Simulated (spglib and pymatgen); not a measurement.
**TmSb(PbO3)2: one structure**

TmSb(PbO3)2: monoclinic, a = 10.2033 Å, b = 5.8502 Å, c = 10.2198 Å, α = 90.00°, β = 108.49°, γ = 90.00°.

Task: Compute d for (111) and (122) and their interplanar angle.

Result: d(111) = 4.177 Å, d(122) = 2.333 Å, angle between normals 11.4°; both lie in the zone [0 -1 1].

Task: Compute d for (-2 0 3) and (3 -1 -2) and their interplanar angle.

Result: d(-2 0 3) = 3.195 Å, d(3 -1 -2) = 2.802 Å, angle between normals 138.8°; both lie in the zone [352].

Task: Give the spacings of the planes (3 0 -1) and (122) and the angle between them.

Result: d(3 0 -1) = 3.401 Å, d(122) = 2.333 Å, angle between normals 77.3°; both lie in the zone [2 -7 6].

Coordinates from mp-865526 of the Materials Project (computed, not measured). Analysis: spglib and pymatgen, 0.01 Å.
